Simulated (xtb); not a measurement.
H5Ge2, doublet, from a rough starting geometry; GFN2-xTB run with xtb 6.7.1.

Here is a job for xtb.
```
$ xtb mol.xyz --gfn 2 --uhf 1 --opt vtight --json

# file mol.xyz
7

Ge     1.48600514    -0.24120517     0.56405691
Ge    -0.90577623     0.07736748     0.10379302
H      2.13527945     1.00564519    -0.38666867
H      1.97993154    -1.34170546    -0.41356606
H     -1.81802521    -0.23250249     1.28701954
H     -1.33158584     1.51803702    -0.22009208
H     -1.52965950    -0.75612426    -1.08073018
```

Output, abridged:

```
   ID    Z sym.   atoms
    1   32 Ge     1, 2
    2    1 H      3-7

           -------------------------------------------------
          |                Calculation Setup                |
           -------------------------------------------------

           -------------------------------------------------
          |                 G F N 2 - x T B                 |
           -------------------------------------------------

          ...................................................
          :                      SETUP                      :
          :.................................................:
          :  # basis functions                  25          :
          :  # atomic orbitals                  23          :
          :  # shells                           11          :
          :  # electrons                        13          :
          :  max. iterations                   250          :
          :  Hamiltonian                  GFN2-xTB          :
          :  restarted?                      false          :
          :  GBSA solvation                  false          :
          :  PC potential                    false          :
          :  electronic temp.          300.0000000     K    :
          :  accuracy                    1.0000000          :
          :  -> integral cutoff          0.2500000E+02      :
          :  -> integral neglect         0.1000000E-07      :
          :  -> SCF convergence          0.1000000E-05 Eh   :
          :  -> wf. convergence          0.1000000E-03 e    :
          :  Broyden damping             0.4000000          :
          :  net charge                          0          :
          :  unpaired electrons                  1          :
          ...................................................

 iter      E             dE          RMSdq      gap      omega  full diag
   1     -6.3593731 -0.635937E+01  0.648E+00    4.44       0.0  T
   2     -6.3463437  0.130294E-01  0.638E+00    4.32       1.0  T
   3     -6.3665313 -0.201876E-01  0.329E+00    4.35       1.0  T
   4     -6.3703639 -0.383260E-02  0.545E-01    4.29       1.0  T
   5     -6.3709609 -0.597035E-03  0.246E-01    4.27       1.0  T
   6     -6.3709489  0.120533E-04  0.132E-01    4.27       1.0  T
   7     -6.3709700 -0.210944E-04  0.380E-02    4.27       1.0  T
   8     -6.3709704 -0.411507E-06  0.273E-02    4.27       1.4  T
   9     -6.3709708 -0.436259E-06  0.466E-03    4.27       8.1  T
[...]
 * total energy  :    -6.3547427 Eh     change       -0.1260152E-06 Eh
 * total energy  :    -6.3547428 Eh     change       -0.1228914E-06 Eh
 * total energy  :    -6.3547429 Eh     change       -0.1198648E-06 Eh
 * total energy  :    -6.3547430 Eh     change       -0.1176963E-06 Eh
 * total energy  :    -6.3547431 Eh     change       -0.1151883E-06 Eh
 * total energy  :    -6.3547433 Eh     change       -0.1127388E-06 Eh
 * total energy  :    -6.3547434 Eh     change       -0.1103759E-06 Eh
 * total energy  :    -6.3547435 Eh     change       -0.1075831E-06 Eh
 * total energy  :    -6.3547436 Eh     change       -0.1050393E-06 Eh
 * total energy  :    -6.3547437 Eh     change       -0.1026901E-06 Eh
 * total energy  :    -6.3547438 Eh     change       -0.1005279E-06 Eh
 * total energy  :    -6.3547439 Eh     change       -0.9833695E-07 Eh
   *** GEOMETRY OPTIMIZATION CONVERGED AFTER 204 ITERATIONS ***
         :: total energy              -6.354743875292 Eh    ::
[...]
             Fermi-level           -0.3207667 Eh           -8.7285 eV

     #   Z          covCN         q      C6AA      α(0)
     1  32 Ge       2.775     0.143   217.851    28.760
     2  32 Ge       3.746     0.096   169.841    23.394
     3   1 H        0.918    -0.070     4.627     3.364
     4   1 H        0.918    -0.070     4.626     3.364
     5   1 H        0.936    -0.039     3.823     3.057
     6   1 H        0.936    -0.037     3.792     3.044
     7   1 H        0.935    -0.022     3.472     2.913

 Mol. C6AA /au·bohr⁶  :       1424.910423
 Mol. C8AA /au·bohr⁸  :      90706.428074
 Mol. α(0) /au        :         67.897176

Wiberg/Mayer (AO) data.
largest (>0.10) Wiberg bond orders for each atom

 ---------------------------------------------------------------------------
     #   Z sym  total        # sym  WBO       # sym  WBO       # sym  WBO
 ---------------------------------------------------------------------------
     1  32 Ge   2.662 --     3 H    0.861     4 H    0.861     2 Ge   0.746
     2  32 Ge   3.446 --     5 H    0.848     6 H    0.847     7 H    0.835
                             1 Ge   0.746
     3   1 H    0.992 --     1 Ge   0.861
     4   1 H    0.992 --     1 Ge   0.861
     5   1 H    0.998 --     2 Ge   0.848
     6   1 H    0.998 --     2 Ge   0.847
     7   1 H    0.997 --     2 Ge   0.835
 ---------------------------------------------------------------------------

Topologies differ in total number of bonds
Writing topology from bond orders to xtbtopo.mol

molecular dipole:
                 x           y           z       tot (Debye)
 q only:       -0.009       0.099       0.192
   full:       -0.074       0.097       0.188       0.571
molecular quadrupole (traceless):
                xx          xy          yy          xz          yz          zz
 q only:       -0.797       0.666       0.084       1.247       0.509       0.713
  q+dip:       -3.187       0.618       1.243       1.131       0.572       1.943
   full:       -2.561       0.821       0.934       1.543       0.575       1.627

optimized geometry written to: xtbopt.xyz

           -------------------------------------------------
          | TOTAL ENERGY               -6.354743875292 Eh   |
          | GRADIENT NORM               0.000028926453 Eh/α |
          | HOMO-LUMO GAP               4.634082465262 eV   |
           -------------------------------------------------

normal termination of xtb
```
